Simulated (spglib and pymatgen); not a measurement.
Space group R-3m, hexagonal axes (No. 166); a = b = 5.8700 Å, c = 28.0915 Å, α = β = 90.00°, γ = 120.00°

| atom | site | symmetry | x | y | z |
|---|---|---|---|---|---|
| Ba | 3a | -3m | 0.0000 | 0.0000 | 0.0000 |
| Sr | 3b | -3m | 0.0000 | 0.0000 | 0.5000 |
| I | 6c | 3m | 0.0000 | 0.0000 | 0.3772 |
| I | 6c | 3m | 0.0000 | 0.0000 | 0.1291 |

Problem. Decompose the zone-centre vibrations into irreducible representations and say which are IR or Raman active.

Solution. Point group -3m, 6 atoms in the primitive cell, 18 modes. Γ = 2A1g + 2Eg + 4A2u + 4Eu. Acoustic: A2u + Eu. IR active: 3A2u + 3Eu. Raman active: 2A1g + 2Eg. Silent: none. (Labels as in phonopy's character tables, standard setting.)

Problem. State what symmetry allows for the dielectric, piezoelectric and elastic tensors.

Solution. 
| Item | Value |
|---|---|
| Point group | -3m |
| Centre of inversion | yes |
| Chiral (Sohncke) group | no |
| Spontaneous polarisation | forbidden |
| Dielectric tensor | 2 independent; non-zero ε11, ε22, ε33 |
| Piezoelectric tensor | all zero |
| Elastic tensor | 6 independent; non-zero C11, C12, C13, C14, C22, C23, C24, C33, C44, C55, C56, C66 |

(Cartesian frame: a along x, b in the xy plane; Voigt indices.)

Structure: Materials Project mp-754852, relaxed with DFT. Worked out with spglib and pymatgen to 0.01 Å.
